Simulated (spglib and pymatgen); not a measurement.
Space group Pnma (No. 62); a = 5.9643 Å, b = 8.2071 Å, c = 5.6727 Å, α = β = γ = 90.00°

```
atom  site  symmetry       x       y       z
----  ----  --------  ------  ------  ------
Pr      4c       .m.  0.4389  0.2500  0.4809
In      4b        -1  0.0000  0.0000  0.5000
O       4c       .m.  0.0490  0.2500  0.6201
O       8d         1  0.1967  0.0625  0.1937
```

Problem. Expand the sites to the full conventional cell.

Solution. 20 atoms, in fractional coordinates:

```json
[
 {"atom": "Pr", "x": "0.0611", "y": "0.7500", "z": "0.9809"},
 {"atom": "Pr", "x": "0.4389", "y": "0.2500", "z": "0.4809"},
 {"atom": "Pr", "x": "0.5611", "y": "0.7500", "z": "0.5191"},
 {"atom": "Pr", "x": "0.9389", "y": "0.2500", "z": "0.0191"},
 {"atom": "In", "x": "0.0000", "y": "0.0000", "z": "0.5000"},
 {"atom": "In", "x": "0.0000", "y": "0.5000", "z": "0.5000"},
 {"atom": "In", "x": "0.5000", "y": "0.0000", "z": "0.0000"},
 {"atom": "In", "x": "0.5000", "y": "0.5000", "z": "0.0000"},
 {"atom": "O", "x": "0.0490", "y": "0.2500", "z": "0.6201"},
 {"atom": "O", "x": "0.4510", "y": "0.7500", "z": "0.1201"},
 {"atom": "O", "x": "0.5490", "y": "0.2500", "z": "0.8799"},
 {"atom": "O", "x": "0.9510", "y": "0.7500", "z": "0.3799"},
 {"atom": "O", "x": "0.1967", "y": "0.0625", "z": "0.1937"},
 {"atom": "O", "x": "0.1967", "y": "0.4375", "z": "0.1937"},
 {"atom": "O", "x": "0.3033", "y": "0.5625", "z": "0.6937"},
 {"atom": "O", "x": "0.3033", "y": "0.9375", "z": "0.6937"},
 {"atom": "O", "x": "0.6967", "y": "0.0625", "z": "0.3063"},
 {"atom": "O", "x": "0.6967", "y": "0.4375", "z": "0.3063"},
 {"atom": "O", "x": "0.8033", "y": "0.5625", "z": "0.8063"},
 {"atom": "O", "x": "0.8033", "y": "0.9375", "z": "0.8063"}
]
```

Coordinates from mp-1105130 of the Materials Project (computed, not measured). Worked out with spglib and pymatgen to 0.01 Å.
